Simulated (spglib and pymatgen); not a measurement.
Space group P-6 (No. 174); a = b = 8.9403 Å, c = 3.6135 Å, α = β = 90.00°, γ = 120.00°

| atom | site | symmetry | x | y | z |
|---|---|---|---|---|---|
| Li | 3k | m.. | 0.5535 | 0.1182 | 0.5000 |
| Li | 1a | -6.. | 0.0000 | 0.0000 | 0.0000 |
| Li | 1d | -6.. | 0.3333 | 0.6667 | 0.5000 |
| Ni | 3j | m.. | 0.3778 | 0.2136 | 0.0000 |
| Ni | 3j | m.. | 0.0954 | 0.3888 | 0.0000 |
| Ni | 3k | m.. | 0.2288 | 0.2870 | 0.5000 |
| P | 3k | m.. | 0.2528 | 0.0466 | 0.5000 |
| P | 1e | -6.. | 0.6667 | 0.3333 | 0.0000 |
| P | 3j | m.. | 0.0901 | 0.6346 | 0.0000 |

In the conventional cell, repeated periodically, the Li atom at (0.3333, 0.6667, 0.5000) of the first cell is removed; no atom relaxes.

### Question
Give the symmetry of the changed crystal and its independent sites.

### Answer
Hexagonal, point group -6 (order 6, from 6), Pearson symbol hP20. (No energy is implied.) Sites in one of the equivalent settings:

Space group P-6 (No. 174); a = 8.9403 Å, b = 8.9403 Å, c = 3.6135 Å, α = 90.00°, β = 90.00°, γ = 120.00°

```json
[
 {"atom": "Li", "site": "3k", "symmetry": "m..", "x": "0.5535", "y": "0.1182", "z": "0.5000"},
 {"atom": "Li", "site": "1a", "symmetry": "-6..", "x": "0.0000", "y": "0.0000", "z": "0.0000"},
 {"atom": "Ni", "site": "3j", "symmetry": "m..", "x": "0.3778", "y": "0.2136", "z": "0.0000"},
 {"atom": "Ni", "site": "3j", "symmetry": "m..", "x": "0.0954", "y": "0.3888", "z": "0.0000"},
 {"atom": "Ni", "site": "3k", "symmetry": "m..", "x": "0.2288", "y": "0.2870", "z": "0.5000"},
 {"atom": "P", "site": "3k", "symmetry": "m..", "x": "0.2528", "y": "0.0466", "z": "0.5000"},
 {"atom": "P", "site": "1e", "symmetry": "-6..", "x": "0.6667", "y": "0.3333", "z": "0.0000"},
 {"atom": "P", "site": "3j", "symmetry": "m..", "x": "0.0901", "y": "0.6346", "z": "0.0000"}
]
```

Structure: Materials Project mp-1211138, relaxed with DFT. (spglib and pymatgen; tolerance 0.01 Å.)
